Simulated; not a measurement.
**TaSi in Cmcm**

```cif
data_Si4Ta4
_chemical_formula_sum 'Si4 Ta4'
_space_group_name_H-M_alt 'Cmcm'
_space_group_IT_number 63
_space_group_name_Hall '-C 2c 2'
_cell_length_a 3.48053
_cell_length_b 9.32450
_cell_length_c 3.79327
_cell_angle_alpha 90.000
_cell_angle_beta 90.000
_cell_angle_gamma 90.000
loop_
_atom_site_label
_atom_site_type_symbol
_atom_site_symmetry_multiplicity
_atom_site_Wyckoff_symbol
_atom_site_fract_x
_atom_site_fract_y
_atom_site_fract_z
_atom_site_occupancy
Si1 Si 4 c 0.00000 0.57917 0.25000 1
Ta1 Ta 4 c 0.00000 0.14295 0.75000 1
```

Question: How many optical modes are there at Γ, of which symmetry, and which show in IR and Raman spectra?

Answer: Point group mmm, 4 atoms in the primitive cell, 12 modes. Γ = 2Ag + 2B1g + 2B3g + 2B1u + 2B2u + 2B3u. Acoustic: B1u + B2u + B3u. IR active: B1u + B2u + B3u. Raman active: 2Ag + 2B1g + 2B3g. Silent: none. (Labels as in phonopy's character tables, standard setting.)

The structure was relaxed: PBE, not spin-polarised, no dispersion term. This is a model phase: the elements were set into a structure type, and it need not exist. By spglib and pymatgen, symprec 0.01 Å.
